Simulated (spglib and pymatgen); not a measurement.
**Al$_{2}$PH$_{3}$O$_{7}$ in C2/m**

```cif
data_H12Al8O28P4
_chemical_formula_sum 'Al8 H12 P4 O28'
_space_group_name_H-M_alt 'C2/m'
_space_group_IT_number 12
_space_group_name_Hall '-C 2y'
_cell_length_a 13.27337
_cell_length_b 8.12829
_cell_length_c 5.16073
_cell_angle_alpha 90.000
_cell_angle_beta 112.262
_cell_angle_gamma 90.000
loop_
_atom_site_label
_atom_site_type_symbol
_atom_site_symmetry_multiplicity
_atom_site_Wyckoff_symbol
_atom_site_fract_x
_atom_site_fract_y
_atom_site_fract_z
_atom_site_occupancy
Al1 Al 4 g 0.00000 0.19900 0.00000 1
Al2 Al 4 i 0.31060 0.50000 0.01910 1
H1 H 4 i 0.12600 0.00000 0.39750 1
H2 H 8 j 0.38860 0.24700 0.29860 1
P1 P 4 i 0.35250 0.00000 0.62830 1
O1 O 4 i 0.25780 0.00000 0.73340 1
O2 O 4 i 0.30390 0.00000 0.30340 1
O3 O 8 j 0.07840 0.34320 0.28330 1
O4 O 4 i 0.08480 0.00000 0.19560 1
O5 O 8 j 0.39210 0.32000 0.15220 1
```

Problem. Do the factor-group analysis of the Γ-point phonons.

Solution. Point group 2/m, 26 atoms in the primitive cell, 78 modes. Γ = 22Ag + 17Bg + 16Au + 23Bu. Acoustic: Au + 2Bu. IR active: 15Au + 21Bu. Raman active: 22Ag + 17Bg. Silent: none. (Labels as in phonopy's character tables, standard setting.)

The structure is the DFT-relaxed one (GGA, GGA+U or r2SCAN) of Materials Project entry mp-1193864. Worked out with spglib and pymatgen to 0.01 Å.
